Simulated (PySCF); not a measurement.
Gas-phase reaction: 2 B + 4 H + SN ⇌ H2BNH2 + BS

Energies from PySCF, thermal terms from the rigid-rotor harmonic-oscillator model, ideal gas at 1 bar. † marks an energy on the PBE0/def2-TZVP geometry and frequencies; other levels use their own. Open shells (unrestricted): B (multiplicity 2, electronic degeneracy 6), H (multiplicity 2), SN (multiplicity 2, electronic degeneracy 4), BS (multiplicity 2); the rest are closed-shell singlets. Spin-orbit splitting is ignored; it lowers the true energy and changes the entropy of B, SN. H2BNH2: computed as isolated molecules; such fragments, hydroxides, amides, oligomers or adducts are transient or little studied in the gas. The harmonic model lacks anharmonicity and excited electronic states, which grow with temperature; levels with a mode under 35 cm⁻¹ are left out.

```
level               ΔE electronic, kJ  ΔH°(298 K), kJ  ΔS°(298 K), J/K  ΔG°(2500 K), kJ
------------------  -----------------  --------------  ---------------  ---------------
PBE/def2-SVP                    -2229           -2134             -544             -636
PBE/def2-TZVP†                  -2192           -2092             -544             -589
PBE0/def2-SVP†                  -2247           -2147             -544             -644
r2SCAN/def2-TZVP†               -2221           -2122             -544             -619
LDA/def2-TZVP†                  -2417           -2318             -544             -815
ωB97X-V/def2-TZVP†              -2182           -2082             -544             -579
```
ΔH° is lowest at LDA/def2-TZVP† and highest at ωB97X-V/def2-TZVP†. No reference value is set beside these.
